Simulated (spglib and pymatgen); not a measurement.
```cif
data_P3Ti6
_chemical_formula_sum 'Ti6 P3'
_space_group_name_H-M_alt 'P-62m'
_space_group_IT_number 189
_space_group_name_Hall 'P -6 -2'
_cell_length_a 6.60497
_cell_length_b 6.60497
_cell_length_c 3.50638
_cell_angle_alpha 90.000
_cell_angle_beta 90.000
_cell_angle_gamma 120.000
loop_
_atom_site_label
_atom_site_type_symbol
_atom_site_symmetry_multiplicity
_atom_site_Wyckoff_symbol
_atom_site_fract_x
_atom_site_fract_y
_atom_site_fract_z
_atom_site_occupancy
Ti1 Ti 3 g 0.74603 0.74603 0.50000 1
Ti2 Ti 3 f 0.00000 0.59164 0.00000 1
P1 P 1 a 0.00000 0.00000 0.00000 1
P2 P 2 d 0.33333 0.66667 0.50000 1
```

Task: Do the factor-group analysis of the Γ-point phonons.

Result: Point group -6m2, 9 atoms in the primitive cell, 27 modes. Γ = 2A1' + 2A2' + 7E' + A1'' + 4A2'' + 2E''. Acoustic: E' + A2''. IR active: 6E' + 3A2''. Raman active: 2A1' + 6E' + 2E''. Silent: 2A2' + A1''. (Labels as in phonopy's character tables, standard setting.)

Coordinates from mp-30218 of the Materials Project (computed, not measured). Worked out with spglib and pymatgen to 0.01 Å.
